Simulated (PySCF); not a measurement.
Gas-phase reaction: 2 BH₂ + F₂ → 2 BH₂F

Energies from PySCF, thermal terms from the rigid-rotor harmonic-oscillator model, ideal gas at 1 bar. † marks an energy on the PBE0/def2-TZVP geometry and frequencies; other levels use their own. 6-31G* has spherical d functions here. Open shells (unrestricted): BH₂ (multiplicity 2); the rest are closed-shell singlets. B3LYP is the form with VWN-RPA correlation. BH₂F: computed as isolated molecules; such fragments, hydroxides, amides, oligomers or adducts are transient or little studied in the gas.

BLYP/def2-TZVP† gives ΔH°(298 K) = -1215 kJ.

Task: What do PBE0/def2-TZVP, ωB97X-V/def2-TZVP†, B3LYP/6-31G* give?

Result: PBE0/def2-TZVP: -1243 kJ; ωB97X-V/def2-TZVP†: -1259 kJ; B3LYP/6-31G*: -1248 kJ. For scale, ΔH°(298 K) is -1215 kJ at this level, -1273 kJ at ωB97M-V/def2-TZVP†, and runs from -1311 to -1199 kJ over the 20 levels computed.
